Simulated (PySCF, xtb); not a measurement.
CH6O2Si2, SMILES O=C([SiH2][SiH3])O. Other conformers were not sampled.

Harmonic wavenumbers (cm⁻¹) from xtb 6.7.1 with GFN2-xTB at its own minimum, in rising order: 15, 27, 84, 212, 361, 402, 416, 473, 479, 485, 584, 659, 694, 699, 768, 799, 806, 812, 1100, 1204, 1752, 2220, 2229, 2241, 2242, 2251, 3376.

**Question.** What does PBE-D3(BJ)/def2-SVP run with PySCF give at its own minimum? (The exact figures need the calculation; the answer reports its results.)

**Answer.** 4, 89, 120, 257, 297, 384, 407, 445, 504, 579, 669, 678, 737, 740, 831, 881, 903, 904, 1100, 1260, 1771, 2152, 2165, 2170, 2171, 2181, 3540. Paired by order, the mean absolute difference is 56 cm⁻¹ and the zero-point energies are 39.2 and 39.9 kcal/mol.
